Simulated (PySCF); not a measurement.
Bonds broken one at a time in the series Ge Br-H. Isolated molecules, 0 K electronic values unless said otherwise. Strings in code marks are SMILES.

Level of theory: PBE-D3(BJ)/def2-TZVP // B3LYP-D3(BJ)/def2-SVP (PySCF). 

```
species                                      dipole moment (D)  highest occupied spin orbital (eV)
-------------------------------------------  -----------------  ----------------------------------
whole molecule (`[Br][Ge]([Br])([Br])[Br]`)               0.00                                   –
whole molecule (`[GeH]([Br])([Br])[Br]`)                  1.10                                   –
radical fragment (`[Br][GeH][Br]`)                        1.43                               -5.92
radical fragment (`[GeH2][Br]`)                           1.55                               -5.57
radical fragment (`[GeH3]`)                               0.06                               -5.25
```
